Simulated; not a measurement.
# TiPbS3 (built on the sites of a database entry of ZrPbO3): a soft mode frozen in

Wanted: the energy along a soft mode of TiPbS3 (built on the sites of a database entry of ZrPbO3) and the structure at the end.

Calculated with an electronic-structure code; DFT PBEsol, scalar-relativistic, plane waves, norm-conserving pseudopotentials.

Report form: the programs' logs are mostly left out.

The structure was built from a prototype and need not be the compound's stable phase.

## 1. The structure

Symmetry: Amm2, No. 38, orthorhombic system. Conventional cell: a = 4.686 Å, b = 6.641 Å, c = 7.060 Å, α = 90.00°, β = 90.00°, γ = 90.00°. Ti has 6 S at 2.24 to 2.64 Å nearest. Pb has 5 S at 2.71 to 3.02 Å nearest. Nearest to S lie 2 Ti at 2.24 to 2.64 Å and 2 Pb at 3.02 Å. Nearest to S lie 2 Ti at 2.39 Å and 1 Pb at 2.71 Å. Farther neighbours and most contacts between anions are not listed.

## 2. The dispersion

The cell comes from relaxations at this level that are not shown. The mesh has a single point along some directions, so zone-edge points there are not solved. Linear response on a 2×1×1 q mesh gives force constants as far as a supercell of that size would.

File input.yaml:

```yaml
crystal:
  lattice:
    - [4.6856399981, 0.0, 0.0]
    - [0.0, 3.3204805526, 3.5297988225]
    - [0.0, -3.3204805526, 3.5297988225]
  atoms:
    - { symbol: Ti, position: [0.5, 0.4993326059, 0.4993326059] }
    - { symbol: Pb, position: [0.0, -0.0520667735, -0.0520667735] }
    - { symbol: S, position: [0.5, 0.5591020459, 0.0366171078] }
    - { symbol: S, position: [0.5, 0.0366171078, 0.5591020459] }
    - { symbol: S, position: [0.0, 0.5640150139, 0.5640150139] }
kpoints:
  mp_grid: { grid: [8, 6, 6] }
hamiltonian:
  xc: pbesol
  pseudopotentials: { kind: nc }
scf:
  occupations: { method: gaussian, width: 0.01 }
output:
  eigenvalues: true
phonons:
  method: dfpt
  qmesh: [2, 1, 1]
  temperatures: { t_max: 1000, t_step: 50 }
  qpath:
    path:
      - [[0.0, 0.0, 0.0], [0.0, 0.5, 0.5], [0.0, 0.52877104, 0.47122896]]
      - [[0.0, 0.47122896, -0.47122896], [0.0, 0.0, 0.0], [0.5, 0.0, 0.0], [0.5, 0.47122896, -0.47122896]]
      - [[0.5, 0.52877104, 0.47122896], [0.5, 0.5, 0.5], [0.0, 0.5, 0.5]]
      - [[0.0, 0.0, 0.0], [0.0, 0.5, 0.0], [0.5, 0.5, 0.0], [0.5, 0.0, 0.0], [0.5, 0.5, 0.5]]
    npoints: 10
```

The run is started by

```bash
$ dft run input.yaml --threads 8 --pin off --max-ram 14336MiB --backend cpu --events-out ev --progress --plain --runs-dir out
```

The job ended after 8.3 min (8 threads of Arm Neoverse V2, shared host; peak memory 8.3 GiB; 58 min of CPU time).

Numbers from this step:

- gap on the k-mesh: 0.1958 eV
- volume per atom: 21.97 Å³
- sum-rule residual before enforcement: 1.06e-4 eV/Å²
- point group: mm2
- highest optical mode at the zone centre (no LO-TO term): 381.3 cm⁻¹
- lowest optical zone-centre mode: -60.61 cm⁻¹
- lowest mode on the q mesh (acoustic modes at Γ apart): -60.61 cm⁻¹
- highest frequency at a solved wavevector (no LO-TO term at Γ): 385.0 cm⁻¹

Frequencies (cm⁻¹) solved at each irreducible wavevector; negative means imaginary. Frequencies by wavevector, by row:

| q in reciprocal lattice units | star | mode 1 | mode 2 | mode 3 | mode 4 | mode 13 | mode 14 | mode 15 |
| --- | --- | --- | --- | --- | --- | --- | --- | --- |
| 0 0 0 | 1 | -60.6 | 0 | 0 | 0 | 327.6 | 336.3 | 381.3 |
| -0.5 0 0 | 1 | -25.7 | 42.9 | 45.8 | 54.7 | 327.4 | 373.4 | 385 |

Symmetry leaves 2 wavevectors to solve. The lowest mode among them, the acoustic zeros apart, lies at Γ and is imaginary, 60.6i cm⁻¹, so the energy falls along it.

## 3. The mode frozen in, largest atomic shift 0 Å

The mode followed lies at Γ with frequency 60.6i cm⁻¹, the softest among the wavevectors solved. At small amplitude the distorted cell has space group no. 6 by a symmetry search on the positions. The undistorted cell that holds it gives the zero of energy on the same k mesh.

input.yaml, the sections that differ from step 2:

```yaml
crystal:
  lattice:
    - [4.6856399981, 0.0, 0.0]
    - [0.0, 3.3204805526, 3.5297988225]
    - [0.0, -3.3204805526, 3.5297988225]
  atoms:
    - { symbol: Ti, position: [0.5, 0.4993326059, 0.4993326059] }
    - { symbol: Pb, position: [0.0, 0.9479332265, 0.9479332265] }
    - { symbol: S, position: [0.5, 0.5591020459, 0.0366171078] }
    - { symbol: S, position: [0.5, 0.0366171078, 0.5591020459] }
    - { symbol: S, position: [0.0, 0.5640150139, 0.5640150139] }
output:
  forces: true
  stress: true
  eigenvalues: true
# kpoints, hamiltonian, scf: as in step 2
# phonons: removed
```

Run time: 15 s. Hardware: 8 threads; peak memory 1.1 GiB; 100 s of CPU time.

This step gave:

- pressure: 0.001691 GPa
- energy from the undistorted cell: 0 meV/atom

The run ends at a pressure of 0.00 GPa, with forces up to 3.9e-4 eV/Å.

## 4. The mode frozen in, largest atomic shift 0.14 Å

The atoms are moved along the unstable eigenvector, the largest shift by 0.14 Å, with the cell fixed.

File input.yaml:

```yaml
crystal:
  lattice:
    - [4.6856399981, 0.0, 0.0]
    - [0.0, 3.3204805526, 3.5297988225]
    - [0.0, -3.3204805526, 3.5297988225]
  atoms:
    - { symbol: Ti, position: [0.5, 0.5046777771, 0.4939874346] }
    - { symbol: Pb, position: [0.0, 0.9545751204, 0.9412913326] }
    - { symbol: S, position: [0.5, 0.5309846109, 0.0451843536] }
    - { symbol: S, position: [0.5, 0.028049862, 0.587219481] }
    - { symbol: S, position: [0.0, 0.5497933401, 0.5782366877] }
kpoints:
  mp_grid: { grid: [8, 6, 6] }
hamiltonian:
  xc: pbesol
  pseudopotentials: { kind: nc }
scf:
  occupations: { method: gaussian, width: 0.01 }
output:
  forces: true
  stress: true
  eigenvalues: true
  write_density: true
  write_potential: true
  elf: true
  volumetric_format: npy
```

Elapsed: 28 s, on 8 threads; peak memory 1.4 GiB.

This step gave:

```yaml
pressure: 0.2365 GPa
gap_on_the_k_mesh: 0.1702 eV
energy_from_the_undistorted_cell: -1.539 meV/atom
```

The energy, extrapolated to zero smearing, is -1.54 meV/atom against the undistorted cell.

The run ends at a pressure of 0.24 GPa, with forces up to 0.18 eV/Å.

## 5. Energy along the mode, all amplitudes (two of the runs are shown above)

An imaginary frequency means negative curvature, so the energy should fall and then rise again as anharmonic terms take over.

This step gave:

- depth at the lowest point sampled: 1.539 meV/atom
- largest atomic shift at that point: 0.14 Å

The energy from the parent by largest atomic shift:

| largest atomic shift (Å) | energy from the parent (meV/atom) |
| --- | --- |
| 0.000 | 0 |
| 0.040 | -0.213 |
| 0.080 | -0.754 |
| 0.140 | -1.54 |
| 0.220 | -0.195 |
| 0.320 | 11.0 |

Displacement at unit largest shift by atom:

| atom | x (Å) | y (Å) | z (Å) | size |
| --- | --- | --- | --- | --- |
| Ti1 | 0.000 | 0.254 | 0.000 | 0.254 |
| Pb2 | 0.000 | 0.315 | 0.000 | 0.315 |
| S3 | 0.000 | -0.870 | -0.493 | 1.000 |
| S4 | 0.000 | -0.870 | 0.493 | 1.000 |
| S5 | 0.000 | -0.675 | 0.000 | 0.675 |

The lowest of the steps tried is at 0.14 Å, 1.54 meV/atom below the parent; the bottom of the well need not coincide with a step.

## 6. Relaxing from the distorted cell

Starting from the lowest point found, all atoms and the cell are let go, so that strain and other modes of the same symmetry can join in.

input.yaml: that of step 4 with these lines changed.

```diff
@@ -22,5 +22,6 @@
   eigenvalues: true
-  write_density: true
-  write_potential: true
-  elf: true
-  volumetric_format: npy
+relax:
+  adjacent_minimum: "off"
+  f_tol: 0.002
+  max_steps: 120
+  cell: { stress_tol: 0.03 }
```

Elapsed: 3.6 min, on 8 threads; peak memory 1.6 GiB.

The steps of the relaxation:

| step | energy less that of the first step (eV) | largest force component (eV/Å) | pressure (GPa) | volume (Å³) |
| --- | --- | --- | --- | --- |
| 1 | 0.0000 | 0.1640 | 0.24 | 109.84 |
| 2 | -0.0122 | 0.0788 | -0.03 | 109.97 |
| 3 | -0.0304 | 0.3211 | 0.74 | 109.45 |
| 4 | -0.0440 | 0.2656 | 0.83 | 110.21 |
| 5 | -0.0450 | 0.2050 | -1.39 | 114.59 |
| 6 | -0.0703 | 0.0732 | -0.09 | 113.79 |
| 7 | -0.0712 | 0.0459 | -0.08 | 114.23 |
| 8 | -0.0716 | 0.0076 | 0.02 | 114.08 |
| 9 | -0.0716 | 0.0036 | 0.01 | 114.12 |
| 10 | -0.0716 | 0.0005 | 0.00 | 114.17 |
| 11* | -0.0728 | 0.0005 | 0.02 | 114.17 |
| 12 | -0.0728 | 0.0004 | 0.00 | 114.43 |
| 13 | -0.0729 | 0.0005 | 0.00 | 114.55 |
| 14* | -0.0729 | 0.0005 | 0.00 | 114.55 |

Relaxation steps marked * repeat the geometry before them on a plane-wave basis chosen anew for their cell, so energy and pressure can jump there.

The run keeps the 2 symmetry operations that it works with, so distortions that break them were not tested.

| cell as run | before | after | change |
| --- | --- | --- | --- |
| a (Å) | 4.686 | 4.643 | -0.9 % |
| b (Å) | 4.846 | 4.643 | -4.2 % |
| c (Å) | 4.846 | 5.314 | +9.7 % |
| α (°) | 86.50 | 90.01 | +4.1 % |
| volume (Å³/atom) | 21.97 | 22.91 | +4.3 % |

The atoms that moved most (Å, as changes of fractional coordinates times the final cell):

| atom | dx | dy | dz | length |
| --- | --- | --- | --- | --- |
| Pb2 | 0.000 | 0.326 | 0.063 | 0.332 |
| S5 | 0.000 | -0.189 | -0.049 | 0.195 |
| S3 | 0.000 | -0.153 | 0.038 | 0.157 |
| Ti1 | 0.000 | 0.100 | -0.041 | 0.108 |
| S4 | 0.000 | -0.084 | -0.011 | 0.085 |

This step gave:

| Item | Value |
| --- | --- |
| pressure | 4.36e-4 GPa |
| volume per atom | 22.91 Å³ |
| gap on the k-mesh | 0.05118 eV |

The distorted start has space group Pm; the relaxation ends in P4mm.

## 7. The new phase in its own primitive cell

The relaxed structure is symmetrised, reduced to its primitive cell and relaxed tightly, as its phonons need.

input.yaml, the sections that differ from step 6:

```yaml
crystal:
  lattice:
    - [4.6428001751, 0.0, 0.0]
    - [0.0, 4.6428001751, 0.0]
    - [0.0, 0.0, 5.3142518843]
  atoms:
    - { symbol: Ti, position: [0.5, 0.5, 0.4751583104] }
    - { symbol: Pb, position: [0.0, 0.0, 0.9062093984] }
    - { symbol: S, position: [0.5, 0.5, 0.0705939854] }
    - { symbol: S, position: [0.5, 0.0, 0.5969480908] }
    - { symbol: S, position: [0.0, 0.5, 0.5969480908] }
kpoints:
  mp_grid: { grid: [6, 6, 6] }
relax:
  adjacent_minimum: "off"
  f_tol: 0.001
  max_steps: 60
  cell: { stress_tol: 0.01 }
# hamiltonian, scf, output: as in step 6
```

Elapsed: 26 s, on 8 threads; peak memory 1.1 GiB.

Little changed from the start: no atom moved by 0.005 Å and no cell edge by 0.1 %.

This step gave:

```yaml
pressure: -2.28e-4 GPa
gap_on_the_k_mesh: 0.05114 eV
direct_gap_on_mesh: 0.7437 eV
```

The largest force component left is 0.28 meV/Å and the pressure is 0.000 GPa, within the tolerances set. The cell now holds 22.91 Å³/atom.

## 8. Modes of the new phase, k-mesh 6×6×6

A relaxed structure may still be a saddle point, so its zone-centre modes are computed. No field response is asked.

input.yaml, the sections that differ from step 7:

```yaml
crystal:
  lattice:
    - [4.6429757491, 0.0, 0.0]
    - [0.0, 4.6429757491, 0.0]
    - [0.0, 0.0, 5.3141239595]
  atoms:
    - { symbol: Ti, position: [0.5, 0.5, 0.475157329] }
    - { symbol: Pb, position: [0.0, 0.0, 0.9061672119] }
    - { symbol: S, position: [0.5, 0.5, 0.0705818374] }
    - { symbol: S, position: [0.5, 0.0, 0.5969757488] }
    - { symbol: S, position: [0.0, 0.5, 0.5969757488] }
output:
  eigenvalues: true
phonons:
  method: dfpt
# kpoints, hamiltonian, scf: as in step 7
# relax: removed
```

Run time: 95 s. Hardware: 8 threads; peak memory 3.2 GiB; 12 min of CPU time.

This step gave:

- sum-rule residual before enforcement: 1.67e-4 eV/Å²
- point group: 4mm
- highest optical mode at the zone centre (no LO-TO term): 462.5 cm⁻¹
- lowest optical zone-centre mode: 27.88 cm⁻¹

Without the LO-TO term. Patterns of degenerate modes are one choice out of their space. The modes at Γ (shares of kinetic energy by element, %):

| mode | frequency (cm⁻¹) | symmetry | Ti % | Pb % | S % |
| --- | --- | --- | --- | --- | --- |
| 1 | 0.0 | acoustic | 14 | 59 | 27 |
| 2 | 0.0 | acoustic | 14 | 59 | 27 |
| 3 | 0.0 | acoustic | 14 | 59 | 27 |
| 4 | 27.9 | E | 32 | 35 | 33 |
| 5 | 27.9 | E | 32 | 35 | 33 |
| 6 | 114.2 | A1 | 28 | 39 | 33 |
| 7 | 127.7 | E | 29 | 0 | 71 |
| 8 | 127.7 | E | 29 | 0 | 71 |
| 9 | 136.3 | B1 | 0 | 0 | 100 |
| 10 | 149.9 | E | 7 | 6 | 87 |
| 11 | 149.9 | E | 7 | 6 | 87 |
| 12 | 210.1 | A1 | 19 | 2 | 79 |
| 13 | 338.4 | E | 19 | 0 | 81 |
| 14 | 338.4 | E | 19 | 0 | 81 |
| 15 | 462.5 | A1 | 39 | 0 | 60 |

Displacements in mode 4 (27.9 cm⁻¹), the largest set to 1:
```
Ti1  0.08 -0.98  0.00
Pb2 -0.04  0.50  0.00
S3   0.08 -1.00  0.00
S4   0.00 -0.70  0.00
S5   0.06 -0.05  0.00
```

Displacements in mode 6 (114.2 cm⁻¹), the largest set to 1:
```
Ti1  0.00  0.00 -0.90
Pb2  0.00  0.00  0.51
S3   0.00  0.00 -1.00
S4   0.00  0.00 -0.47
S5   0.00  0.00 -0.47
```

Before it was imposed, the acoustic sum rule was missed by 1.7e-4 eV/Å². Small misses are needed for a sound result but don't prove that mesh and cutoff are converged. The lowest optical mode is real, 27.9 cm⁻¹.

## 9. Results

```json
{
 "unstable mode of the parent": "q = (0, 0, 0), 61i cm⁻¹",
 "depth at the lowest point sampled": "1.54 meV/atom",
 "largest atomic shift at that point": "0.14 Å",
 "space group reached (within 0.01 Å)": "P4mm",
 "energy gained over the parent (first relaxation, on the mesh of the frozen mode)": "16.1 meV/atom",
 "volume per atom, phase reached": "22.9 Å³",
 "gap on the k-mesh, phase reached": "0.0511 eV",
 "lowest optical zone-centre mode, phase reached": "27.9 cm⁻¹",
 "highest optical mode at the zone centre (no LO-TO term), phase reached": "462 cm⁻¹"
}
```

Along this mode the structure falls into P4mm, 16.1 meV/atom below the parent. At the parent's cell the well is 1.539 meV/atom deep on the steps tried, with its lowest point at a shift of 0.14 Å. Relaxing atoms and cell changes the gain by +14.57 meV/atom against the lowest step (energies at zero smearing). Most of the total comes from this relaxation. The new phase has no imaginary mode at the zone centre of its cell; other wavevectors were not checked. Of the 2 patterns followed to their end from this parent, this one reaches the lowest energy. Each path keeps the symmetry of its pattern, so a lower phase may lie along a pattern not tried. The q mesh is too sparse to interpolate, so only the solved wavevectors are given. The program warns that the interpolation holds no quadrupole term, so branches close to Γ can be off in this crystal. Spin-orbit coupling is left out, which can matter for the heavy elements here. The starting cell was built on a prototype and not taken from a measurement, so the phase need not exist.

[Logs are printed without paths, hosts, clocks, repeated set-up lines and the standing remarks that a program may print on its own settings, such as how far it seeks lower states.]

[Hosts, paths, dates, database ids (printed as entryN), source tags and the programs' standing remarks are cut or masked in the printed files.]
